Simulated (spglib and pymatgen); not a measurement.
# LuRu₃C in Pm-3m

```cif
data_CLuRu3
_chemical_formula_sum 'Lu1 Ru3 C1'
_space_group_name_H-M_alt 'Pm-3m'
_space_group_IT_number 221
_space_group_name_Hall '-P 4 2 3'
_cell_length_a 4.10245
_cell_length_b 4.10245
_cell_length_c 4.10245
_cell_angle_alpha 90.000
_cell_angle_beta 90.000
_cell_angle_gamma 90.000
loop_
_atom_site_label
_atom_site_type_symbol
_atom_site_symmetry_multiplicity
_atom_site_Wyckoff_symbol
_atom_site_fract_x
_atom_site_fract_y
_atom_site_fract_z
_atom_site_occupancy
Lu1 Lu 1 b 0.50000 0.50000 0.50000 1
Ru1 Ru 3 d 0.00000 0.00000 0.50000 1
C1 C 1 a 0.00000 0.00000 0.00000 1
```

Question: Decompose the zone-centre vibrations into irreducible representations and say which are IR or Raman active.

Answer: Point group m-3m, 5 atoms in the primitive cell, 15 modes. Γ = 4T1u + T2u. Acoustic: T1u. IR active: 3T1u. Raman active: none. Silent: T2u. (Labels as in phonopy's character tables, standard setting.)

Question: Can this crystal be polar, piezoelectric or chiral, and how many independent tensor components has it?

Answer: 
| Quantity | Value |
|---|---|
| Point group | m-3m |
| Centre of inversion | yes |
| Chiral (Sohncke) group | no |
| Spontaneous polarisation | forbidden |
| Dielectric tensor | 1 independent; non-zero ε11, ε22, ε33 |
| Piezoelectric tensor | all zero |
| Elastic tensor | 3 independent; non-zero C11, C12, C13, C22, C23, C33, C44, C55, C66 |

(Cartesian frame: a along x, b in the xy plane; Voigt indices.)

The structure is the DFT-relaxed one (GGA, GGA+U or r2SCAN) of Materials Project entry mp-1207093. Analysis: spglib and pymatgen, 0.01 Å.
